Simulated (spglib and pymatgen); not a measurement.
```yaml
crystal:
  lattice:
    - [5.55890, 0.00000, 0.00000]
    - [-2.77945, 4.81415, 0.00000]
    - [0.00000, 0.00000, 6.73680]
  atoms:
    - { symbol: Ce, position: [0.66667, 0.33333, 0.25000] }
    - { symbol: Ce, position: [0.33333, 0.66667, 0.75000] }
    - { symbol: Ce, position: [0.00000, 0.00000, 0.00000] }
    - { symbol: Ce, position: [0.00000, 0.00000, 0.50000] }
    - { symbol: In, position: [0.33333, 0.66667, 0.25000] }
    - { symbol: In, position: [0.66667, 0.33333, 0.75000] }
```

**Question.** Give it as an XYZ file.

**Answer.** 
```xyz
6
Lattice="5.5589 0.0000 0.0000 -2.7795 4.8141 0.0000 0.0000 0.0000 6.7368" Properties=species:S:1:pos:R:3 pbc="T T T"
Ce     2.7795     1.6047     1.6842
Ce     0.0000     3.2094     5.0526
Ce     0.0000     0.0000     0.0000
Ce     0.0000     0.0000     3.3684
In     0.0000     3.2094     1.6842
In     2.7795     1.6047     5.0526
```

Structure: Materials Project mp-19733, relaxed with DFT. Analysis: spglib and pymatgen, 0.01 Å.
